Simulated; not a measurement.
Reaction (SMILES): C[SiH]O[SiH3] → C[SiH-]O[SiH3] (an electron is taken up)

Property: adiabatic electron affinity (0 K, with zero-point energies), in eV. Positive where the reaction releases energy. Terms: 6-311+G** with 5d, 6d on Na to Ar; open shells spin-unrestricted; non-relativistic; 6-31G* and kin with 6d, 5d where marked; spin-orbit terms left out; frozen cores in correlated levels; LANL2DZ with its own core potentials from Na on. CBS marks a two-point X^-3 extrapolation of the correlation energy; Hartree-Fock from the larger set. The bracket is a focal-point correction in the basis named. Ab initio and DFT rows: single points at B3LYP-D3(BJ) geometries, with unscaled harmonic terms from B3LYP/6-31G* at its own minima. Anions need diffuse functions, which STO-3G, LANL2DZ, def2-SVP, cc-pVDZ and Pople sets without + lack.

Coupled cluster is a level with limits of its own, used here on species with T1 under 0.025 (0.045 for open shells) and stable references: RI-MP2/CBS(aug-cc-pV(T+d)Z,aug-cc-pV(Q+d)Z)+[CCSD(T)-MP2]/aug-cc-pV(T+d)Z.

Value to compare with, RI-MP2/CBS(aug-cc-pV(T+d)Z,aug-cc-pV(Q+d)Z)+[CCSD(T)-MP2]/aug-cc-pV(T+d)Z: 1.32 eV.

```csv
level,program,"adiabatic electron affinity (0 K, with zero-point energies) (eV)",difference
MP2/STO-3G,unnamed code,-3.85,-5.17
MP2/3-21G,unnamed code,0.34,-0.98
MP2/LANL2DZ,unnamed code,0.40,-0.92
MP2/6-31G*,unnamed code,0.53,-0.79
MP2/6-311+G**,unnamed code,0.94,-0.38
```

Among the 5 habitual levels, MP2/STO-3G lies farthest from RI-MP2/CBS(aug-cc-pV(T+d)Z,aug-cc-pV(Q+d)Z)+[CCSD(T)-MP2]/aug-cc-pV(T+d)Z (-5.17 eV) and MP2/6-311+G** nearest (-0.38); 0 of 5 lie above it, and their mean absolute difference is 1.65 eV, the median 0.92. One case shows no general order.

The sets are all those run for this method; left out are runs that failed, that the program found above a lower state of the same kind, or whose <S^2> lies over 0.5 above the pure value.
